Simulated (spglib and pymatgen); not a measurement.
# Gd(CoB)₂ in I4/mmm

Space group I4/mmm (No. 139); a = 3.543 Å, b = 3.543 Å, c = 9.561 Å, α = 90.00°, β = 90.00°, γ = 90.00°

```json
[
 {"atom": "Gd", "site": "2a", "symmetry": "4/mmm", "x": "0.0000", "y": "0.0000", "z": "0.0000"},
 {"atom": "Co", "site": "4d", "symmetry": "-4m2", "x": "0.0000", "y": "0.5000", "z": "0.2500"},
 {"atom": "B", "site": "4e", "symmetry": "4mm", "x": "0.0000", "y": "0.0000", "z": "0.3423"}
]
```

All Gd atoms are moved by 0.15 Å along [010], the rest is kept.

**Question.** Which space group has the crystal after this change?

**Answer.** Orthorhombic, point group mm2 (order 4, from 16), Pearson symbol oI10. Sites in one of the equivalent settings:

Space group Imm2 (No. 44); a = 3.5429 Å, b = 9.5613 Å, c = 3.5429 Å, α = 90.00°, β = 90.00°, γ = 90.00°

```csv
atom,site,symmetry,x,y,z
Gd,2a,mm2,0.0000,0.0000,0.0423
Co,4d,m..,0.0000,0.2500,0.5000
B,4d,m..,0.0000,0.3423,0.0000
```

Structure: Materials Project mp-610530, relaxed with DFT. Worked out with spglib and pymatgen to 0.01 Å.
